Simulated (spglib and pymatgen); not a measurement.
ScZn3 structure problem

A powder of ScZn$_{3}$ is cubic.

Simulated powder pattern, Mo Kα, λ = 0.71073 Å (kinematic, ideal powder, no thermal factors, no anomalous dispersion; the 18 strongest lines at most, above 1 %, up to 2θ = 45°):

```json
[
 {"2θ (°)": "11.19", "I/Imax (%)": "2.3"},
 {"2θ (°)": "12.93", "I/Imax (%)": "1.3"},
 {"2θ (°)": "18.32", "I/Imax (%)": "100"},
 {"2θ (°)": "21.52", "I/Imax (%)": "1.5"},
 {"2θ (°)": "26.03", "I/Imax (%)": "18"},
 {"2θ (°)": "32.02", "I/Imax (%)": "35"},
 {"2θ (°)": "37.14", "I/Imax (%)": "10"},
 {"2θ (°)": "41.71", "I/Imax (%)": "13"}
]
```

### Question
What lattice and cell parameters give these lines?

### Answer
With 1/d² = (h² + k² + l²)/a², the values of sin²θ stand in the ratios 3 : 4 : 8 : 11 : 16 : 24 : 32 : 40. Centring F, a = 6.313 Å, b = 6.313 Å, c = 6.313 Å, α = 90.00°, β = 90.00°, γ = 90.00°. Lines: 11.19° (111), 12.93° (200), 18.32° (220), 21.52° (311), 26.03° (400), 32.02° (422), 37.14° (440), 41.71° (620). The structure behind the pattern has space group Fm-3m (No. 225); the lines alone need not fix it.

The structure is the DFT-relaxed one (GGA, GGA+U or r2SCAN) of Materials Project entry mp-973143. Worked out with spglib and pymatgen to 0.01 Å.
